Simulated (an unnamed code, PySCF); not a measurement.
Isomers of C2H6O2Si: 1 is O=C(O)C[SiH3], 2 is O1[SiH2][C@@H](O)C1; one conformer of each (the lowest of an xTB search), B3LYP-D3(BJ)/def2-TZVP minima.
Isomer 1 (charge 0, multiplicity 1, Z-matrix in Å and degrees):
```
C
H 1 1.0895
H 1 1.0905 2 109.60
C 1 1.4938 2 108.48 3 120.80
O 4 1.2041 1 125.80 2 28.26
O 4 1.3573 5 122.29 1 -178.03
H 6 0.9700 4 106.74 5 0.43
Si 1 1.8992 2 107.97 3 -117.29
H 8 1.4785 1 109.82 2 -61.15
H 8 1.4790 9 109.75 1 121.08
H 8 1.4805 9 109.69 10 120.37
```
Isomer 2 (charge 0, multiplicity 1):
```xyz
11

O     -1.0834     0.9532     1.2822
C     -0.3762    -0.1247     0.6968
C     -0.7694    -0.5194    -0.7597
O      0.5428    -0.5901    -1.3944
Si     1.3561     0.0398    -0.0767
H     -0.8418     1.7740     0.8397
H     -0.4947    -0.9667     1.3775
H     -1.2712    -1.4835    -0.8563
H     -1.3803     0.2564    -1.2283
H      2.5037    -0.7833     0.3702
H      1.8144     1.4444    -0.2510
```

No zero-point or thermal terms.

Correlated levels freeze the cores. Rows in 6-31G* carry no dispersion term and start afresh at each structure (6-31G* with six Cartesian d functions).

Programs: the unnamed code with Gaussian orbitals; PySCF for 6-31G* rows, the dispersion terms. Values without a source in brackets are computed.

```
level                  electronic energy of isomer 2 less that of isomer 1 (eV)
---------------------  --------------------------------------------------------
PBE-D3(BJ)/def2-TZVPP                                                     0.830
BLYP/def2-TZVPP                                                           0.932
BLYP-D4/def2-TZVPP                                                        0.908
BHLYP-D4/def2-TZVPP                                                       0.774
M06-2X/6-31G*                                                             0.807
CAM-B3LYP/def2-TZVPP                                                      0.788
B2PLYP-D4/def2-TZVPP                                                      0.817
MP2/cc-pV(D+d)Z                                                           1.149
CCSD/cc-pV(T+d)Z                                                            [?]
```

Q: Some entries are withheld; supply them.

A: 
- CCSD/cc-pV(T+d)Z, electronic energy of isomer 2 less that of isomer 1 (eV): 0.740
